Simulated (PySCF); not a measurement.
Gas-phase reaction: BH₂ → B + 2 H

Energies from PySCF (xtb for GFN2), thermal terms from the rigid-rotor harmonic-oscillator model, ideal gas at 1 bar. Table values come from the NASA 1993 polynomials. After a fit of one offset per element over all species, the range-separated, M06-2X, PBE0/def2-QZVP and CCSD(T)/def2-TZVPP enthalpies, where run, lie to one side of the table for BH₂ (+121 kJ/mol): a fault of the table's entry, another state or a shared error of the levels is possible; this was not checked at source. S°(298 K) at PBE0/def2-TZVP differs from the NASA 1993 table for BH₂ (+14 J/mol/K); whether the harmonic model or the table's entry is off was not settled. † marks an energy on the PBE0/def2-TZVP geometry and frequencies; other levels use their own. 6-31G* has spherical d functions here. Open shells (unrestricted): BH₂ (multiplicity 2), B (multiplicity 2, electronic degeneracy 6), H (multiplicity 2). GFN2 has no spin-polarisation term. Spin-orbit splitting is ignored; it lowers the true energy and changes the entropy of B. B3LYP is the form with VWN-RPA correlation. For this reaction the table lies outside the span of B3LYP, CCSD(T), M06-2X, MP2, PBE0, r2SCAN, ωB97M-V, ωB97X-V in their largest bases here; which side is off was not settled. The harmonic model lacks anharmonicity and excited electronic states, which grow with temperature; levels with a mode under 35 cm⁻¹ are left out. The table's entry may be an old estimate for BH₂ (not checked at source).

log10 K (1 bar standard state):

```
T (K)  table  B3LYP/6-31G*  GFN2-xTB  HF/def2-TZVP†  PBE/def2-SVP
-----  -----  ------------  --------  -------------  ------------
500    -72.3         -63.6     -94.0          -49.6         -62.1
600    -58.4         -51.2     -76.6          -39.5         -50.0
1000   -30.3         -26.3     -41.5          -19.3         -25.6
1600   -14.4         -12.1     -21.6           -7.7         -11.7
1800   -11.5          -9.5     -17.9           -5.6          -9.1
```
Ten kJ in ΔG° is worth 1.04 decades in K at 500 K and 0.29 at 1800 K.
